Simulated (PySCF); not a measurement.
Gas-phase reaction: SiOF₂ = SiO + F₂

Energies from PySCF, thermal terms from the rigid-rotor harmonic-oscillator model, ideal gas at 1 bar. † marks an energy on the PBE0/def2-TZVP geometry and frequencies; other levels use their own. All species are closed-shell singlets. B3LYP is the form with VWN-RPA correlation. SiOF₂: computed as isolated molecules; such fragments, hydroxides, amides, oligomers or adducts are transient or little studied in the gas.

```json
[
 {"level": "B3LYP/def2-TZVP†", "ΔH°(298 K), kJ": "?"},
 {"level": "PBE/def2-SVP", "ΔH°(298 K), kJ": "717"},
 {"level": "PBE/def2-TZVP†", "ΔH°(298 K), kJ": "756"},
 {"level": "PBE0/def2-SVP†", "ΔH°(298 K), kJ": "750"},
 {"level": "PBE0/def2-TZVP", "ΔH°(298 K), kJ": "?"},
 {"level": "ωB97X-V/def2-TZVP†", "ΔH°(298 K), kJ": "?"}
]
```

Task: Some entries are withheld; supply them.

Result: 
- B3LYP/def2-TZVP†, ΔH°(298 K), kJ: 781
- PBE0/def2-TZVP, ΔH°(298 K), kJ: 797
- ωB97X-V/def2-TZVP†, ΔH°(298 K), kJ: 800
